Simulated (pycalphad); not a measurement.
An equivalent pycalphad script:

```python
from pycalphad import Database, equilibrium, calculate, variables as v
import numpy as np
db = Database('COST507.tdb')
comps = ['TA', 'AL', 'VA']
phases = ['AL3M_D022', 'AL3TA2_H', 'AL3TA2_L', 'BCC_A2', 'FCC_A1', 'LIQUID', 'SIGMA']
eq = equilibrium(db, comps, phases, {v.X('AL'): 0.004, v.T: np.arange(3050, 499, -50), v.P: 101325, v.N: 1}, output=['HM', 'SM'])
```

All values are pycalphad results on the COST 507 light-alloy database (1999) (1 atm), not direct measurements. No gas phase is included, though pure Al would boil below 2777 °C. The data set is of 1999 and partly superseded. Phase fractions are per mole of atoms.

Results at three of the temperatures:

```
T = 800.00 K, P = 101325 Pa, N = 1 mol of atoms
G = -40914 J/mol, H = 12985 J/mol, S = 67.37 J/(mol K)  (SER reference)
chemical potentials (J/mol): Ta -40653, Al -105861
phase             fraction      x(Ta)      x(Al)
BCC_A2              1.0000     0.9960     0.0040
```

```
T = 700.00 K, P = 101325 Pa, N = 1 mol of atoms
G = -34354 J/mol, H = 10261 J/mol, S = 63.74 J/(mol K)  (SER reference)
chemical potentials (J/mol): Ta -34095, Al -99065
phase             fraction      x(Ta)      x(Al)
BCC_A2              0.9985     0.9964     0.0036
SIGMA               0.0015     0.7333     0.2667
```

```
T = 500.00 K, P = 101325 Pa, N = 1 mol of atoms
G = -22467 J/mol, H = 4882 J/mol, S = 54.70 J/(mol K)  (SER reference)
chemical potentials (J/mol): Ta -22187, Al -92071
phase             fraction      x(Ta)      x(Al)
BCC_A2              0.9876     0.9993   0.000709
SIGMA               0.0124     0.7333     0.2667
```

Changes of the phase set, refined by bisection:

| T (°C) | phases above | phases below |
|---|---|---|
| 445.3 | BCC_A2 | BCC_A2 + SIGMA |

Database names, with the compositions (at.%) that they take in these runs: SIGMA: Ta 73 Al 27. BCC_A2 is bcc.
